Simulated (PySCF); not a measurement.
PySCF input for C2HO3, SMILES O=[C]C(=O)O, multiplicity 2, TDA-PBE/def2-SVPD. Coordinates come from a B3LYP-D3(BJ)/def2-SVP optimisation. The geometry has at least one imaginary mode, so it is a saddle point at that level. The isomer is the one that the SMILES or the coordinates give; other isomers of the formula were not compared. The values are those of a single conformer.

```python
import numpy as np
from pyscf import gto, scf, dft, tdscf

mol = gto.M(
    atom='''
    O     0.08797017    2.07997559    0.00000000
    C     0.07892918    0.91387029    0.00000000
    C    -0.10374904   -0.48283817    0.00000000
    O    -1.23093553   -0.96371914    0.00000000
    O     1.05952003   -1.17500115    0.00000000
    H     0.81648185   -2.11623512    0.00000000
    ''',
    basis='def2-SVPD',
    charge=0,
    spin=1,
    max_memory=1600,
    verbose=4,
)
mf = dft.UKS(mol, xc='pbe').density_fit(auxbasis='def2-universal-jkfit')
mf.grids.level = 3
mf.conv_tol = 1e-9
mf.max_cycle = 100
mf.kernel()
fine, coarse = mf.grids, dft.Grids(mol).set(level=1).build(with_non0tab=True)
for _ in range(3):  # follow internal instabilities
    mf.grids = coarse
    mo, _, stable, _ = mf.stability(return_status=True, nroots=4)
    mf.grids = fine
    if stable:
        break
    mf.kernel(mf.make_rdm1(mo, mf.mo_occ))
mf.grids = dft.Grids(mol).set(level=1).build(with_non0tab=True)  # coarser grid for the response kernel
td = tdscf.TDA(mf)
td.nstates = 10
td.conv_tol = 1e-4
td.positive_eig_threshold = 1e-6
td.kernel(x0=td.get_init_guess(mf, 15))
td.analyze()
```

Output:

```
PySCF version 2.14.0

[INPUT] verbose = 4
[INPUT] num. atoms = 6
[INPUT] num. electrons = 37
[INPUT] charge = 0
[INPUT] spin (= nelec alpha-beta = 2S) = 1
[INPUT] symmetry False subgroup None
[INPUT] Mole.unit = angstrom
[INPUT] Symbol           X                Y                Z      unit          X                Y                Z       unit  Magmom
[INPUT]  1 O      0.087970170000   2.079975590000   0.000000000000 AA    0.166239528431   3.930584210881   0.000000000000 Bohr   0.0
[INPUT]  2 C      0.078929180000   0.913870290000   0.000000000000 AA    0.149154533436   1.726964561477   0.000000000000 Bohr   0.0
[INPUT]  3 C     -0.103749040000  -0.482838170000   0.000000000000 AA   -0.196057271287  -0.912431903786   0.000000000000 Bohr   0.0
[INPUT]  4 O     -1.230935530000  -0.963719140000   0.000000000000 AA   -2.326131028696  -1.821165235601   0.000000000000 Bohr   0.0
[INPUT]  5 O      1.059520030000  -1.175001150000   0.000000000000 AA    2.002202680191  -2.220430369549   0.000000000000 Bohr   0.0
[INPUT]  6 H      0.816481850000  -2.116235120000   0.000000000000 AA    1.542927082178  -3.999104791986   0.000000000000 Bohr   0.0

nuclear repulsion = 151.550005985903
number of shells = 47
number of NR pGTOs = 169
number of NR cGTOs = 117
basis = def2-SVPD
ecp = {}


[settings echo left out]
init E= -302.703402733906
  alpha nocc = 19  HOMO = -0.18413958787179  LUMO = -0.121444108703436
  beta  nocc = 18  HOMO = -0.378795736273054  LUMO = -0.184139587871792

WARN: HOMO -0.18413958787179 >= LUMO -0.184139587871792

cycle= 1 E= -301.650442678812  delta_E= 1.05  |g|= 0.813  |ddm|= 2.46
  alpha nocc = 19  HOMO = -0.122153599293367  LUMO = -0.0673969039475968
  beta  nocc = 18  HOMO = -0.145918457780374  LUMO = -0.0961682212786763
  HOMO = -0.122153599293  LUMO = -0.0961682212787  gap/eV = 0.70710
cycle= 2 E= -298.651654367291  delta_E=    3  |g|= 2.49  |ddm|= 4.09
  alpha nocc = 19  HOMO = -0.144408564519183  LUMO = -0.0477390993209674
  beta  nocc = 18  HOMO = -0.299277302309063  LUMO = -0.115597293324326
  HOMO = -0.144408564519  LUMO = -0.115597293324  gap/eV = 0.78399
cycle= 3 E= -301.574715376364  delta_E= -2.92  |g|= 0.863  |ddm|= 3.94
  alpha nocc = 19  HOMO = -0.160839964476264  LUMO = -0.100102617151727
  beta  nocc = 18  HOMO = -0.253498720876867  LUMO = -0.128576882491103
  HOMO = -0.160839964476  LUMO = -0.128576882491  gap/eV = 0.87792
cycle= 4 E= -301.884642142724  delta_E= -0.31  |g|= 0.266  |ddm|= 1.04
  alpha nocc = 19  HOMO = -0.189901121878326  LUMO = -0.131224718001272
  beta  nocc = 18  HOMO = -0.282158653210656  LUMO = -0.155415273803598
  HOMO = -0.189901121878  LUMO = -0.155415273804  gap/eV = 0.93841
cycle= 5 E= -301.903846374389  delta_E= -0.0192  |g|= 0.147  |ddm|= 0.303
  alpha nocc = 19  HOMO = -0.182164630009058  LUMO = -0.120385331024842
  beta  nocc = 18  HOMO = -0.276138843272845  LUMO = -0.146945884556977
  HOMO = -0.182164630009  LUMO = -0.146945884557  gap/eV = 0.95835
cycle= 6 E= -301.912033009569  delta_E= -0.00819  |g|= 0.0466  |ddm|= 0.14
  alpha nocc = 19  HOMO = -0.176744299410469  LUMO = -0.112860182977377
  beta  nocc = 18  HOMO = -0.273737267557967  LUMO = -0.141275816927934
  HOMO = -0.17674429941  LUMO = -0.141275816928  gap/eV = 0.96515
cycle= 7 E= -301.912818184859  delta_E= -0.000785  |g|= 0.0218  |ddm|= 0.0677
  alpha nocc = 19  HOMO = -0.177679253261562  LUMO = -0.114176904681456
  beta  nocc = 18  HOMO = -0.274778228485905  LUMO = -0.141833845494286
  HOMO = -0.177679253262  LUMO = -0.141833845494  gap/eV = 0.97540
cycle= 8 E= -301.912981980928  delta_E= -0.000164  |g|= 0.00854  |ddm|= 0.0265
  alpha nocc = 19  HOMO = -0.178329369973664  LUMO = -0.114213652363307
  beta  nocc = 18  HOMO = -0.27598786327857  LUMO = -0.142422081009379
  HOMO = -0.178329369974  LUMO = -0.142422081009  gap/eV = 0.97709
cycle= 9 E= -301.913018736292  delta_E= -3.68e-05  |g|= 0.00171  |ddm|= 0.011
  alpha nocc = 19  HOMO = -0.178251279706797  LUMO = -0.114089071429213
  beta  nocc = 18  HOMO = -0.275775424603466  LUMO = -0.142263005812304
  HOMO = -0.178251279707  LUMO = -0.142263005812  gap/eV = 0.97929
cycle= 10 E= -301.913020131335  delta_E= -1.4e-06  |g|= 0.000434  |ddm|= 0.00248
  alpha nocc = 19  HOMO = -0.17827066164522  LUMO = -0.114099118277781
  beta  nocc = 18  HOMO = -0.275800963508674  LUMO = -0.142280801800793
  HOMO = -0.178270661645  LUMO = -0.142280801801  gap/eV = 0.97933
cycle= 11 E= -301.913020211827  delta_E= -8.05e-08  |g|= 0.000153  |ddm|= 0.000652
  alpha nocc = 19  HOMO = -0.178261980461467  LUMO = -0.11407841126435
  beta  nocc = 18  HOMO = -0.275804681259897  LUMO = -0.142268843882925
  HOMO = -0.178261980461  LUMO = -0.142268843883  gap/eV = 0.97942
cycle= 12 E= -301.91302022473  delta_E= -1.29e-08  |g|= 3.47e-05  |ddm|= 0.00026
  alpha nocc = 19  HOMO = -0.17826572391168  LUMO = -0.11408018074538
  beta  nocc = 18  HOMO = -0.275806728471177  LUMO = -0.142271415787969
  HOMO = -0.178265723912  LUMO = -0.142271415788  gap/eV = 0.97946
cycle= 13 E= -301.913020225439  delta_E= -7.1e-10  |g|= 6.15e-06  |ddm|= 6.57e-05
  alpha nocc = 19  HOMO = -0.178265916327273  LUMO = -0.11408135010791
  beta  nocc = 18  HOMO = -0.27580393809228  LUMO = -0.142271539976189
  HOMO = -0.178265916327  LUMO = -0.142271539976  gap/eV = 0.97946
Extra cycle  E= -301.913020225295  delta_E= 1.45e-10  |g|= 1.93e-05  |ddm|= 3.21e-05
converged SCF energy = -301.913020225295  <S^2> = 0.75159622  2S+1 = 2.0015956
tot grids = 28376
uhf_internal: lowest eigs of H = [0.35370744 0.36333209 0.3778628  0.38797478]
<class 'pyscf.df.df_jk.DFUKS'> wavefunction is stable in the internal stability analysis
tot grids = 28376
Overwritten attributes  positive_eig_threshold  of <class 'pyscf.tdscf.uks.TDA'>


******** <class 'pyscf.tdscf.uks.TDA'> for <class 'pyscf.df.df_jk.DFUKS'> ********
nstates = 10
deg_eia_thresh = 1.000e-03
wfnsym = None
conv_tol = 0.0001
eigh lindep = 1e-12
eigh level_shift = 0
eigh max_cycle = 100


Excitation energies (eV)
[1.39036168 3.58187252 4.02134882 4.37426138 4.42401581 4.70724878
 4.86320178 5.03224647 5.22802787 6.01834326]

** Excitation energies and oscillator strengths **
Excited State   1:      1.39036 eV    891.74 nm  f=0.0001
      19a ->   20a      0.99962
Excited State   2:      3.58187 eV    346.14 nm  f=0.0000
      18b ->   19b     -0.99603
Excited State   3:      4.02135 eV    308.31 nm  f=0.0004
      18a ->   20a     -0.75944
      17b ->   19b      0.12229
      18b ->   20b     -0.63553
Excited State   4:      4.37426 eV    283.44 nm  f=0.0000
      19a ->   21a     -0.99781
Excited State   5:      4.42402 eV    280.25 nm  f=0.0070
      18a ->   20a     -0.29468
      17b ->   19b      0.79179
      18b ->   20b      0.51004
Excited State   6:      4.70725 eV    263.39 nm  f=0.0045
      19a ->   22a      0.99588
Excited State   7:      4.86320 eV    254.94 nm  f=0.0190
      17a ->   23a      0.11888
      18a ->   20a     -0.43264
      19a ->   23a      0.61573
      17b ->   19b     -0.46407
      18b ->   20b      0.41251
Excited State   8:      5.03225 eV    246.38 nm  f=0.0002
      17a ->   20a     -0.36327
      17b ->   20b     -0.92975
Excited State   9:      5.22803 eV    237.15 nm  f=0.0004
      17a ->   20a     -0.92954
      17b ->   20b      0.36481
Excited State  10:      6.01834 eV    206.01 nm  f=0.0939
      16a ->   20a     -0.15810
      18a ->   20a      0.26334
      19a ->   23a      0.61896
      19a ->   25a     -0.34529
      15b ->   19b     -0.45642
      16b ->   20b      0.13472
      17b ->   19b      0.22822
      18b ->   20b     -0.28964

** Transition electric dipole moments (AU) **
state          X           Y           Z        Dip. S.      Osc.
  1        -0.0000      0.0000      0.0423      0.0018      0.0001
  2         0.0000     -0.0000      0.0207      0.0004      0.0000
  3        -0.0275      0.0540      0.0000      0.0037      0.0004
  4        -0.0000      0.0000      0.0150      0.0002      0.0000
  5        -0.1904      0.1682      0.0000      0.0645      0.0070
  6         0.0000     -0.0000      0.1965      0.0386      0.0045
  7         0.3708     -0.1479     -0.0000      0.1594      0.0190
  8         0.0000     -0.0000      0.0349      0.0012      0.0002
  9        -0.0000     -0.0000     -0.0574      0.0033      0.0004
 10        -0.3603     -0.7120     -0.0000      0.6368      0.0939

** Transition velocity dipole moments (imaginary part, AU) **
state          X           Y           Z        Dip. S.      Osc.
  1         0.0000     -0.0000     -0.0035      0.0000      0.0002
  2         0.0000     -0.0000     -0.0136      0.0002      0.0009
  3         0.0001     -0.0010     -0.0000      0.0000      0.0000
  4         0.0000      0.0000      0.0137      0.0002      0.0008
  5         0.0071     -0.0004     -0.0000      0.0001      0.0002
  6        -0.0000     -0.0000     -0.0027      0.0000      0.0000
  7        -0.0523     -0.0361     -0.0000      0.0040      0.0151
  8        -0.0000     -0.0000      0.0103      0.0001      0.0004
  9         0.0000      0.0000     -0.0242      0.0006      0.0020
 10         0.0304     -0.0246     -0.0000      0.0015      0.0046

** Transition magnetic dipole moments (imaginary part, AU) **
state          X           Y           Z
  1        -0.1005     -0.7882      0.0000
  2        -0.3912     -0.0556      0.0000
  3        -0.0000      0.0000     -0.0228
  4         0.1898     -0.0988     -0.0000
  5        -0.0000      0.0000     -0.1337
  6         0.3287      0.0413      0.0000
  7        -0.0000     -0.0000      0.1924
  8        -0.0451      0.0309      0.0000
  9         0.1000     -0.0798     -0.0000
 10         0.0000     -0.0000     -0.0808
```

The calculation finished and met its thresholds.

Cost: roughly 80 core-seconds.
